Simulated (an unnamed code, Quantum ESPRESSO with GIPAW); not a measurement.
# GaPO4: reducing one 31P shielding tensor by hand

A GIPAW calculation (PBEsol, plane-wave PAW, Quantum ESPRESSO with GIPAW in a patched development version; no macroscopic shape term) gives this shielding tensor, in ppm and Cartesian axes, for one P site of GaPO4 (atom 2; PO4, Q4(4Ga); site symmetry -4):

```
    276.83       30.70        0.00
    -30.70      276.83        0.00
      0.00        0.00      287.32
```

The cell is the I-4 form of a database entry, atoms relaxed, static and at 0 K.

To turn shieldings into shifts, lines fitted to measured solids are used. 31P: δ = (270.3 − σ) / 1.147, zero at H3PO4 85%, fitted to 8 measured values, from AlPO4, BPO4, CaP2H6O9, CsH2PO4, Li3PO4, Na2PHO4 and NH4H2PO4, with a scatter of 0.97 ppm r.m.s. (this compound left out), on σ without the shape term. Kinds of site that fitted badly were split off after the misses were seen, so the scatter is that of the points kept.

**Task.** Find the isotropic shielding, the principal values, span and skew, and the reduced anisotropy and asymmetry, and turn them into shifts.

1. The isotropic value is a third of the trace: (276.83 + 276.83 + 287.32) / 3 = 280.3 ppm.

2. Line positions depend to first order on the symmetric part alone, (σ + σᵀ)/2. The antisymmetric part, at most 30.7 ppm here, drops out. Less the isotropic value, the symmetric part is

```
     -3.50        0.00        0.00
      0.00       -3.50        0.00
      0.00        0.00        6.99
```

3. For this traceless matrix D, let p = tr(D²)/6 = 12.23 and q = det(D)/2 = 42.75. With φ = arccos(q / p^(3/2)) / 3 = 0.00°, the eigenvalues are 2√p cos(φ + 120°·m): 7.0, -3.5 and -3.5. So σ11 = 276.8, σ22 = 276.8 and σ33 = 287.3 ppm.

4. Span Ω = σ33 − σ11 = 10.5 ppm. Skew κ = 3(σ_iso − σ22)/Ω = 1.00.

5. In the Haeberlen order, zz is the value farthest from σ_iso (287.3), yy the nearest (276.8). The reduced anisotropy is σ_zz − σ_iso = 7.0 ppm and η = (σ_yy − σ_xx)/(σ_zz − σ_iso) = 0.00. η = 0 and κ = ±1 follow from the axis through the site.

6. On the shift scale δ = (270.3 − σ) / 1.147: δ_iso = -8.8 ppm, δ11 = -5.7, δ22 = -5.7, δ33 = -14.9 ppm. From the shielding alone, a static powder pattern of a rigid site has its edges at δ11 and δ33 and its peak at δ22. The line's scatter, 0.97 ppm, is the least error to expect on δ_iso. The slope was fitted to isotropic values, so its use on principal values is an assumption.

Wall times in the study that this comes from, which may hold more runs than are used here (PBEsol, GaPO4, 6 atoms), on shared hosts:

| program | run | k-mesh | cutoff | hardware | runs | wall time |
| --- | --- | --- | --- | --- | --- | --- |
| unnamed code | SCF and fields at the nuclei | 5×5×5 | 420 eV | 4 threads of Intel Xeon Platinum 8488C (Sapphire Rapids) | 2 | 1.1 to 1.4 s each |

Each time is that of one step. Some steps read the files of earlier runs, which need not all be listed here.

[Banner, clock, file and message-heading lines were taken out of the pw.x and gipaw.x logs.]

[Logs are printed without paths, hosts, clocks, repeated set-up lines and the standing remarks that a program may print on its own settings, such as how far it seeks lower states.]

[Hosts, paths, dates, database ids (printed as entryN), source tags and the programs' standing remarks are cut or masked in the printed files.]

[This study's Quantum ESPRESSO runs used a patched development version (8.0dev).]
